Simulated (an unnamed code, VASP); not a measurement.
# Cross-check of Ca2MgP2 between VASP and the unnamed code

Wanted: the spread between two codes on one cell, functional and k mesh. The cell is invented: As first built, before any earlier steps moved the atoms (in the runner's words): it takes the Sr2MgN2 structure with some of its atoms replaced by other elements, volume scaled by an estimate. It may not be a known or stable phase. The cell is taken from a series of VASP runs on this material, whose earlier steps may have relaxed, scaled or displaced it; both programs get it as it stands.

Calculated with the unnamed code; plane waves, with VASP 6.6.1 beside it; single point at PBEsol.

## 1. Set-up

It takes space group I4/mmm (No. 139, tetragonal). The conventional cell has a = 4.106 Å, b = 4.106 Å, c = 15.828 Å, α = 90.00°, β = 90.00°, γ = 90.00°. Ca has 5 P at 2.88 to 2.92 Å nearest. Nearest to P lie 1 Mg at 2.37 Å and 5 Ca at 2.88 to 2.92 Å. Mg has 2 P at 2.37 Å nearest. As first built, before any earlier steps moved the atoms (in the runner's words): sites of the Sr2MgN2 structure (space group 139) filled with other elements, volume scaled by an estimate. Farther neighbours are not listed.

## 2. The unnamed code: single point, PBEsol

The unnamed code runs on its default PAW (the set named soft_2) files.

A single point gives forces, pressure and levels at one fixed geometry, so differences don't come from the geometry; what else differs is listed under the comparison.

input.yaml

```yaml
crystal:
  lattice:
    - [-2.0529882648, 2.0529882648, 7.9139727438]
    - [2.0529882648, -2.0529882648, 7.9139727438]
    - [2.0529882648, 2.0529882648, -7.9139727438]
  atoms:
    - { symbol: Ca, position: [0.6684121319, 0.6684121319, 0.0] }
    - { symbol: Ca, position: [0.3315878681, 0.3315878681, 0.0] }
    - { symbol: P, position: [0.8501382376, 0.8501382376, 0.0] }
    - { symbol: P, position: [0.1498617624, 0.1498617624, 0.0] }
    - { symbol: Mg, position: [0.0, 0.0, 0.0] }
hamiltonian:
  xc: pbesol
  pseudopotentials: { kind: paw }
kpoints:
  mp_grid: { grid: [8, 8, 8] }
scf:
  occupations: { method: gaussian, width: 0.05 }
  n_extra_bands: 5
output:
  forces: true
  stress: true
  eigenvalues: true
```

On the command line:

```sh
> dft run input.yaml --threads 2 --pin off --max-ram 4608MiB --backend cpu --events-out ev --progress --plain --runs-dir out
```

Numbers of over 12 decimals in the logs are rounded to 6 here.

What it wrote:

```text
basis.fft_grid_basis auto: the FFT boxes are laid along the combinations [[1, 0, 1], [0, 1, 1], [0, 0, 1]] of the cell's own vectors, 4.106, 4.106 and 8.430 Å long. The dense box has 30×30×60 points. Along the cell's own vectors, as sized, it would have 60×60×60, 4.00 times as many. Of the 16 symmetry operations that the crystal satisfies within crystal.symmetry.tolerance (time reversal apart; of a slab, those that k [...]
scf.n_extra_bands = 5 over 20 filled bands (N_el = 40.0): the run solves 25 bands
Engine: dft, aarch64-unknown-linux-gnu
Pseudopotentials: kind: paw
Pseudopotential: Ca, paw, valence charge 10, recommended cutoff 420 eV (normal), Ca.paw
Pseudopotential: P, paw, valence charge 5, recommended cutoff 420 eV (normal), P.paw
Pseudopotential: Mg, paw, valence charge 10, recommended cutoff 420 eV (normal), Mg.paw
Functional definition: PBEsol
  exchange = pbesol_x
  correlation = pbesol_c
Crystal: 5 atoms, lattice volume = 133.422 Å³
Basis set: ecut = 420 eV, 2615 PW (Γ), FFT grids on a1+a3, a2+a3, a3, exchange–correlation on 60×60×120 points (8 copies of the dense FFT grid, shifted against one another)
Bands: 25, of which v1, the nominal top of the filled ones, is band 20 counted from 1 (19 counted from 0)
Symmetry: 16 space group operations
Space group: I4/mmm (ITA 139), of the structure as read, at distance tolerance 5.1e-5 Å
k-points: 59 of 512
Non-local potential: Ca, projectors of the file, l = 0: 3, l = 1: 2, l = 2: 2
Non-local potential: P, projectors of the file, l = 0: 2, l = 1: 2, l = 2: 2
Non-local potential: Mg, projectors of the file, l = 0: 3, l = 1: 2, l = 2: 1
PAW form: soft (Blöchl's): semilocal exchange-correlation on the pseudo side does not see the compensation charge
PAW frozen core: Ca, regenerated for the run's functional, and the local potential with it (the file was generated under x = pbe(κ = 0.804, μ = 0.219515), c = pbe(β = 0.066725))
PAW frozen core: P, regenerated for the run's functional, and the local potential with it (the file was generated under x = pbe(κ = 0.804, μ = 0.219515), c = pbe(β = 0.066725))
PAW frozen core: Mg, regenerated for the run's functional, and the local potential with it (the file was generated under x = pbe(κ = 0.804, μ = 0.219515), c = pbe(β = 0.066725))
PAW one-centre angular grid: Ca, 110 points (default); XC on 64 Gauss nodes
PAW one-centre angular grid: P, 110 points (default); XC on 64 Gauss nodes
PAW one-centre angular grid: Mg, 110 points (default); XC on 64 Gauss nodes
Initial density: superposition of atomic densities (neutral atoms: chi_scale 0, normalization atom), corrected by the library's trained network
Initial wavefunctions: pseudopotential atomic-orbital guess
Functional: x = pbesol(κ = 0.804, μ = 0.123457), c = pbesol(β = 0.046)
SCF iter   1: F=—  HF=-6983.834806 eV  |F-HF|=—  |Δ(HF+E_count)|=         —  Δρ=3.27e-3  dr2=2.40e-2  ethr=1.77e-3  ⟨swp⟩=10.9  Hψ=9611  notcnv=0
preconditioner: auto → Resta (q_TF=auto, 2.232 Å⁻¹)  ε∞=5.4  [insulator: Δε(μ)=0.159 eV  Ē_g=6.130 eV  σ=0.050 eV  W_gap=0.75  n_scr=24 (ndim 8)  ℏωp=12.9 eV  f_vac=0.000  D(μ)=0.17/eV (n_scr^D=0)  ε∞_Penn≈5.4]
SCF iter   2: F=—  HF=-6983.829356 eV  |F-HF|=—  |Δ(HF+E_count)|=   5.45e-3  Δρ=1.58e-3  dr2=5.25e-3  ethr=5.99e-5  ⟨swp⟩=2.0  Hψ=2451  notcnv=0  defer=46
SCF iter   3: F=—  HF=-6983.829262 eV  |F-HF|=—  |Δ(HF+E_count)|=   9.47e-5  Δρ=5.57e-4  dr2=6.37e-4  ethr=1.31e-5  ⟨swp⟩=2.0  Hψ=1913  notcnv=0  defer=46
SCF iter   4: F=—  HF=-6983.829500 eV  |F-HF|=—  |Δ(HF+E_count)|=   2.39e-4  Δρ=1.98e-4  dr2=1.06e-4  ethr=1.59e-6  ⟨swp⟩=2.5  Hψ=2194  notcnv=0  defer=46
SCF iter   5: F=—  HF=-6983.829572 eV  |F-HF|=—  |Δ(HF+E_count)|=   7.12e-5  Δρ=4.85e-5  dr2=7.85e-6  ethr=2.66e-7  ⟨swp⟩=2.1  Hψ=1756  notcnv=0  defer=46
SCF iter   6: F=—  HF=-6983.829576 eV  |F-HF|=—  |Δ(HF+E_count)|=   4.21e-6  Δρ=1.50e-5  dr2=5.92e-7  ethr=1.96e-8  ⟨swp⟩=2.3  Hψ=2094  notcnv=0  defer=46
SCF iter   7: F=-6983.829576 eV  HF=-6983.829576 eV  |F-HF|=1.26e-9  |Δ(HF+E_count)|=   6.88e-8  Δρ=3.59e-6  dr2=2.47e-8  ethr=2.50e-10  ⟨swp⟩=11.2  Hψ=8096  notcnv=0
SCF 1 converged in 7 iterations: F = -6983.829576 eV  dr2 = 2.47e-8
  greatest PAW one-centre occupation: 1.000 electrons in one spin orbital (limit 2), on the Mg atom at site 4 (counted from 0), in its partial waves of l = 0
SCF converged after 7 iterations
Free energy (F): -6983.829576 eV
Harris-Foulkes:  -6983.829576 eV  (|F-HF|=1.26e-9)
Internal energy: -6983.829360 eV  (E = F + TS)
E sigma→0 (E₀):  -6983.829468 eV
Entropy (-TS):   -0.000216 eV (-0.043 meV/atom)
Fermi energy:    5.540665 eV
--- Per-component energies (eV) ---
  E_band       = -662.145895
  E_kinetic    = 770.850840
  E_local      = -3533.153743  (includes V_loc(G=0)·N_el)
  E_nonlocal   = 294.296843
  E_hartree    = 1238.214277
  E_xc         = -422.187096
  E_vxc        = -498.995649  (∫ρ·V_xc dr)
  E_paw        = -3063.068208  (= ΣΔE_a)
  E_vpaw       = -171.567884  (= ΣTr[D̂ρ^β])
  E_aug_tail   = -0.000009  (compensation charges beyond the density's cutoff)
  E_ewald      = -2269.170908
  E_core_change = 0.388643  (= ΣΔE_core)
  E_smearing   = -0.000216  (= −TS)
  E_closure    = 0.000000  (closes the sum)
  Σ components = -6983.829576   (vs F -6983.829576, Δ=0.00e0)
--- Forces (eV/Å), atoms counted from 1 ---
  atom   1  Ca     0.00000000    -0.00000000     0.01809648
  atom   2  Ca     0.00000000     0.00000000    -0.01809648
  atom   3  P      0.00000000     0.00000000    -0.01024871
  atom   4  P      0.00000000     0.00000000     0.01024871
  atom   5  Mg     0.00000000     0.00000000    -0.00000000
  max |Σ_I F_I| component: 6.91e-18 eV/Å
--- Stress (GPa, compression-positive) ---
       -0.163909       0.000000      -0.000000
        0.000000      -0.163909      -0.000000
       -0.000000       0.000000      -0.100823
  P = ⅓ Tr σ = -0.1429 GPa (-1.429 kbar)
--- Band table (eV; the first three rows and the last of 59) ---
  k-point 0: bands = [... 16 lower, 5.2690, 5.2690, 5.3388, 5.3388, 5.4978, 6.9051, 7.7783, 8.8195, ... 1 higher]
  k-point 1: bands = [... 16 lower, 4.2289, 4.6517, 4.6668, 4.8346, 6.0470, 7.8395, 8.5328, 8.6111, ... 1 higher]
  k-point 2: bands = [... 16 lower, 3.4100, 3.9716, 4.1298, 4.3114, 6.2274, 7.7954, 8.6650, 8.6877, ... 1 higher]
  k-point 58: bands = [... 16 lower, 5.1478, 5.1478, 5.5144, 5.5144, 6.8034, 6.9608, 7.9962, 8.4237, ... 1 higher]
```

Wall time 11 s (2 threads of Arm Neoverse N1, shared host); peak memory 0.45 GiB.

The run ends at a pressure of -0.14 GPa, with forces up to 0.018 eV/Å.

## 3. VASP: single point, PBEsol

The same cell, functional, mesh and smearing now go to VASP, with its own data sets and cutoff.

Lines of VASP's logs that name or quote its potential files are left out.

INCAR

```
SYSTEM = Ca2MgP2
PREC = Accurate
ENCUT = 400
EDIFF = 1E-06
NELM = 100
ISMEAR = 0
SIGMA = 0.05
LREAL = .FALSE.
ALGO = Normal
GGA = PS
NBANDS = 22
LORBIT = 11
LWAVE = .FALSE.
LCHARG = .TRUE.
ISIF = 2
LELF = .TRUE.
LVHAR = .TRUE.
```

POSCAR

```
Ca2MgP2
1.0
   -2.0529882648      2.0529882648      7.9139727438
    2.0529882648     -2.0529882648      7.9139727438
    2.0529882648      2.0529882648     -7.9139727438
Ca P Mg
2 2 1
Direct
    0.6684121319      0.6684121319      0.0000000000
    0.3315878681      0.3315878681      0.0000000000
    0.8501382376      0.8501382376      0.0000000000
    0.1498617624      0.1498617624      0.0000000000
    0.0000000000      0.0000000000      0.0000000000
```

KPOINTS

```
Automatic mesh
0
Gamma
8 8 8
0 0 0
```

The projector-augmented-wave data sets are Ca_sv, P and Mg (PBE family, release 64).

On the command line:

```sh
> mpirun -np 2 vasp_std
```

What it wrote:

```text
[banner, memory and clock lines left out]
running    2 mpi-ranks, on    1 nodes
 distrk:  each k-point on    2 cores,    1 groups
 distr:  one band on    1 cores,    2 groups

 POSCAR found type information on POSCAR CaP Mg
 POSCAR found :  3 types and       5 ions
|                                                                             |
|               ----> ADVICE to this user running VASP <----                  |
|                                                                             |
|     You enforced a specific xc type in the INCAR file but a different       |
|     [... a line on the potential file left out ...]
|     I HOPE YOU KNOW WHAT YOU ARE DOING!                                     |
|                                                                             |

 LDA part: xc-table for (Slater+PW92), standard interpolation
 POSCAR, INCAR and KPOINTS ok, starting setup
 FFT: planning ... GRIDC
 FFT: planning ... GRID_SOFT
 FFT: planning ... GRID
 WAVECAR not read
 entering main loop
       N       E                     dE             d eps       ncg     rms          rms(c)
DAV:   1     0.212763605687E+03    0.21276E+03   -0.13148E+04  2644   0.106E+03
DAV:   2    -0.866211594894E+01   -0.22143E+03   -0.21210E+03  3044   0.305E+02
DAV:   3    -0.233165045806E+02   -0.14654E+02   -0.14457E+02  4340   0.635E+01
DAV:   4    -0.243652404002E+02   -0.10487E+01   -0.10462E+01  4182   0.147E+01
DAV:   5    -0.244031613274E+02   -0.37921E-01   -0.37919E-01  3782   0.204E+00    0.726E+00
DAV:   6    -0.220669036732E+02    0.23363E+01   -0.41203E+00  2986   0.735E+00    0.433E+00
DAV:   7    -0.217429079892E+02    0.32400E+00   -0.83401E-01  3300   0.400E+00    0.203E+00
DAV:   8    -0.217186627942E+02    0.24245E-01   -0.19495E-01  3182   0.224E+00    0.556E-01
DAV:   9    -0.217126279899E+02    0.60348E-02   -0.38966E-02  3268   0.108E+00    0.287E-01
DAV:  10    -0.217127596310E+02   -0.13164E-03   -0.40662E-03  3632   0.289E-01    0.158E-01
DAV:  11    -0.217131846080E+02   -0.42498E-03   -0.68682E-04  4276   0.149E-01    0.554E-02
DAV:  12    -0.217130024315E+02    0.18218E-03   -0.65781E-04  3208   0.103E-01    0.179E-02
DAV:  13    -0.217130089843E+02   -0.65529E-05   -0.47485E-05  3292   0.400E-02    0.146E-02
DAV:  14    -0.217130079070E+02    0.10774E-05   -0.80653E-06  2852   0.118E-02    0.231E-03
DAV:  15    -0.217130081176E+02   -0.21061E-06   -0.11123E-06  2512   0.508E-03
   1 F= -.21713008E+02 E0= -.21712900E+02  d E =-.215838E-03
```

OUTCAR, selected parts (step 3):

```text
ion  position               nearest neighbor table
   1  0.668  0.668  0.000-   3 2.88   4 2.92   4 2.92   4 2.92   4 2.92
   2  0.332  0.332  0.000-   4 2.88   3 2.92   3 2.92   3 2.92   3 2.92
   3  0.850  0.850  0.000-   5 2.37   1 2.88   2 2.92   2 2.92   2 2.92   2 2.92
   4  0.150  0.150  0.000-   5 2.37   2 2.88   1 2.92   1 2.92   1 2.92   1 2.92
   5  0.000  0.000  0.000-   3 2.37   4 2.37

  LATTYP: Found a body centered tetragonal cell.
 ALAT       =     4.1059765296
 C/A-ratio  =     3.8548553245

 Subroutine GETGRP returns: Found 16 space group operations
 (whereof 16 operations were pure point group operations)

The static configuration has the point symmetry D_4h.

 Found     59 irreducible k-points:

   k-points           NKPTS =     59   k-points in BZ     NKDIM =     59   number of bands    NBANDS=     22

   dimension x,y,z NGX =    56 NGY =   56 NGZ =   56
   dimension x,y,z NGXF=   112 NGYF=  112 NGZF=  112

   ENCUT  =  400.0 eV  29.40 Ry    5.42 a.u.  13.75 13.75 13.75*2*pi/ulx,y,z

   NELECT =      32.0000    total number of electrons

 k-points in reciprocal lattice and weights: Automatic mesh
   0.00000000  0.00000000  0.00000000       0.002
   0.12500000  0.00000000  0.00000000       0.016
   0.25000000  0.00000000  0.00000000       0.016
   0.37500000  0.00000000  0.00000000       0.016
   0.50000000  0.00000000  0.00000000       0.008
   0.12500000  0.12500000  0.00000000       0.016
   0.25000000  0.12500000 -0.00000000       0.031
   0.37500000  0.12500000  0.00000000       0.031
   0.50000000  0.12500000  0.00000000       0.031
[...]
-0.37500000 -0.37500000  0.37500000       0.004
   0.50000000  0.50000000  0.50000000       0.002

 average (electrostatic) potential at core
       1 -46.1492       2 -46.1492       3 -84.2397       4 -84.2397       5 -38.7393

 E-fermi :   2.8503

 k-point     1 :       0.0000    0.0000    0.0000
  band No.  band energies     occupation
    ...
     13       2.5794      2.00000
     14       2.5794      2.00000
     15       2.6486      2.00000
     16       2.6486      2.00000
     17       2.8056      1.79393
     18       4.2093      0.00000
     19       5.0848      0.00000
     20       6.1274      0.00000
     21       6.1274      0.00000
     22       6.4919      0.00000

 k-point     2 :       0.1250    0.0000    0.0000
  band No.  band energies     occupation
    ...
     12       1.0468      2.00000
     13       1.8218      2.00000
     14       1.9865      2.00000
     15       2.4497      2.00000
     16       2.5325      2.00000
     17       3.2410      0.00000
     18       4.6830      0.00000
     19       5.4847      0.00000
     20       5.9997      0.00000
     21       6.1773      0.00000
    ...

 k-point     3 :       0.2500    0.0000    0.0000
  band No.  band energies     occupation
    ...
     12       0.5276      2.00000
     13       0.9723      2.00000
     14       1.3302      2.00000
     15       2.1863      2.00000
     16       2.2725      2.00000
     17       3.4996      0.00000
     18       5.2567      0.00000
     19       5.4788      0.00000
     20       6.0888      0.00000
     21       6.3443      0.00000
    ...

  Total       -0.0278639     -0.0278639     -0.0172357      0.0000000      0.0000000      0.0000000
  in kB       -0.3345989     -0.3345989     -0.2069728      0.0000000      0.0000000      0.0000000
  external PRESSURE =      -0.2920568 kB  Pullay stress =       0.0000000 kB

  energy-cutoff  :      400.00
  volume of cell :      133.42
      direct lattice vectors                 reciprocal lattice vectors
    -2.052988265  2.052988265  7.913972744     0.000000000  0.243547422  0.063179394
     2.052988265 -2.052988265  7.913972744     0.243547422  0.000000000  0.063179394
     2.052988265  2.052988265 -7.913972744     0.243547422  0.243547422  0.000000000

 POSITION                                       TOTAL-FORCE (eV/Angst)
 -----------------------------------------------------------------------------------
      0.00000      0.00000     10.57959         0.000000      0.000000      0.008141
      0.00000      0.00000      5.24835         0.000000      0.000000     -0.008141
      0.00000      0.00000     13.45594        -0.000000     -0.000000     -0.001221
      0.00000      0.00000      2.37200        -0.000000     -0.000000      0.001221
      0.00000      0.00000      0.00000        -0.000000     -0.000000     -0.000000
 -----------------------------------------------------------------------------------
    total drift:                                0.000000      0.000000     -0.000000

  FREE ENERGIE OF THE ION-ELECTRON SYSTEM (eV)
  ---------------------------------------------------
  free  energy   TOTEN  =       -21.7130081176 eV

  energy  without entropy=      -21.7127922794  energy(sigma->0) =      -21.71290020

 total charge
# of ion       s       p       d       tot
------------------------------------------
    1        2.041   5.851   0.251   8.143
    2        2.041   5.851   0.251   8.143
    3        1.028   1.516   0.000   2.544
    4        1.028   1.516   0.000   2.544
    5        0.212   0.141   0.022   0.375
--------------------------------------------------
tot          6.349  14.874   0.525  21.749

[... 3 further parts left out ...]
```

The run ends at a pressure of -0.03 GPa, with forces up to 0.0081 eV/Å.

## 4. Comparison

Known differences besides the potentials themselves: the data sets hold 40 valence electrons in the unnamed code (default PAW (the set named soft_2) files) and 32 in VASP; the cutoff is 420 eV in the unnamed code and 400 eV in VASP; the unnamed code makes its cores anew for this functional, VASP keeps those of its PBE data sets; VASP leaves aspherical gradient terms in its spheres out (LASPH is not set), the unnamed code keeps them. Total energies have different zeros and are not compared.

Both answers:

```csv
quantity,unnamed code,VASP,difference
pressure (GPa),-0.14,-0.03,-0.11
```

At this near-relaxed geometry the largest component of a force difference is 10 meV/Å.

## 5. Results

* difference in pressure (single point, PBEsol): -0.11 GPa

**Reading.** The difference in pressure is -0.11 GPa (single point, PBEsol), within the 1 GPa picked in this series as the mark of a large difference. How closely two codes agree says nothing of how well the functional describes the real material.

[Lines on the potential files, build, host, timing and source positions are cut from VASP's logs without a mark.]

[Logs are printed without paths, hosts, clocks, repeated set-up lines and the standing remarks that a program may print on its own settings, such as how far it seeks lower states.]

[Hosts, paths, dates, database ids (printed as entryN), source tags and the programs' standing remarks are cut or masked in the printed files.]
